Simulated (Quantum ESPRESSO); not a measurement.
**Quadrupole interaction in CsLiCl2 (changed cell)**

```yaml
crystal:
  lattice:
    - [4.87653, 0.00000, 0.00000]
    - [0.00000, 4.87653, 0.00000]
    - [0.00000, 0.00000, 9.54920]
  atoms:
    - { symbol: Cs, position: [0.00000, 0.50000, 0.30448] }
    - { symbol: Cs, position: [0.50000, 0.00000, 0.69552] }
    - { symbol: Li, position: [0.50000, 0.00000, 0.08149] }
    - { symbol: Li, position: [0.00000, 0.50000, 0.91851] }
    - { symbol: Cl, position: [0.00000, 0.50000, 0.67184] }
    - { symbol: Cl, position: [0.50000, 0.00000, 0.32816] }
    - { symbol: Cl, position: [0.00000, 0.00000, 0.00000] }
    - { symbol: Cl, position: [0.50000, 0.50000, 0.00000] }
```
The cell was made here from a computed Materials Project entry: strained by +1 % along the unique axis and by -0.5 % across it, atoms relaxed (PBE without dispersion, pw.x of a modified build of Quantum ESPRESSO, symmetry kept). The parent is CsLiCl2 in P4/nmm; whether this form has been observed was not checked. Stability against distortions was not tested.

Principal values are ordered |Vxx| ≤ |Vyy| ≤ |Vzz|, η = (Vxx − Vyy)/Vzz, and C_Q = eQVzz/h is given by its size. Cores are frozen. Against all-electron runs on small test molecules, this scheme's |Vzz| missed by −3 to −9 % on Cl. Cs had no test against all-electron runs. Spin–orbit coupling is left out, a limit on Cs. Static lattice: thermal averaging is not included.

Quadrupole moments taken as inputs (sizes, barn, from the tables of PySCF and pymatgen): ¹³³Cs 0.00343, ⁷Li 0.0401, ³⁵Cl 0.0817.

**Question.** What do the calculations give at each independent site (field gradients by the PAW reconstruction of the field gradient on a scalar-relativistic PBE ground state (Quantum ESPRESSO, JTH datasets), 25 Ha, k-mesh 5×5×3 through Γ)?

**Answer.** 
```tsv
site	site symmetry	Vzz (10²¹ V/m²)	η_Q	∣C_Q∣ (MHz)
Cs (atoms 1, 2)	4mm	4.13	0.00	0.34 (¹³³Cs)
Li (atoms 3, 4)	4mm	under 0.2	–	under 0.19 (⁷Li)
Cl1 (atoms 5, 6)	4mm	2.13	0.00	4.21 (³⁵Cl)
Cl2 (atoms 7, 8)	-4m2	-1.02	0.00	2.02 (³⁵Cl)
```
